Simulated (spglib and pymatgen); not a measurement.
## AgAuCl$_{4}$ in C2/c

```cif
data_Ag4Au4Cl16
_chemical_formula_sum 'Ag4 Au4 Cl16'
_space_group_name_H-M_alt 'C2/c'
_space_group_IT_number 15
_space_group_name_Hall '-C 2yc'
_cell_length_a 12.76687
_cell_length_b 4.14792
_cell_length_c 13.16299
_cell_angle_alpha 90.000
_cell_angle_beta 117.513
_cell_angle_gamma 90.000
loop_
_atom_site_label
_atom_site_type_symbol
_atom_site_symmetry_multiplicity
_atom_site_Wyckoff_symbol
_atom_site_fract_x
_atom_site_fract_y
_atom_site_fract_z
_atom_site_occupancy
Ag1 Ag 4 e 0.00000 0.49515 0.25000 1
Au1 Au 4 a 0.00000 0.00000 0.00000 1
Cl1 Cl 8 f 0.38494 0.45734 0.09242 1
Cl2 Cl 8 f 0.13324 0.31205 0.14892 1
```

### Question
How many optical modes are there at Γ, of which symmetry, and which show in IR and Raman spectra?

### Answer
Point group 2/m, 12 atoms in the primitive cell, 36 modes. Γ = 7Ag + 8Bg + 10Au + 11Bu. Acoustic: Au + 2Bu. IR active: 9Au + 9Bu. Raman active: 7Ag + 8Bg. Silent: none. (Labels as in phonopy's character tables, standard setting.)

### Question
Which tensor components does the point group allow?

### Answer
```
Quantity                                                                                                     Value
------------------------  ----------------------------------------------------------------------------------------
Point group                                                                                                    2/m
Centre of inversion                                                                                            yes
Chiral (Sohncke) group                                                                                          no
Spontaneous polarisation                                                                                 forbidden
Dielectric tensor                                                       4 independent; non-zero ε11, ε22, ε33, ε13
Piezoelectric tensor                                                                                      all zero
Elastic tensor            13 independent; non-zero C11, C12, C13, C15, C22, C23, C25, C33, C35, C44, C46, C55, C66
```

(Cartesian frame: b along y, a along x; Voigt indices.)

The structure is the DFT-relaxed one (GGA, GGA+U or r2SCAN) of Materials Project entry mp-570340. (spglib and pymatgen; tolerance 0.01 Å.)
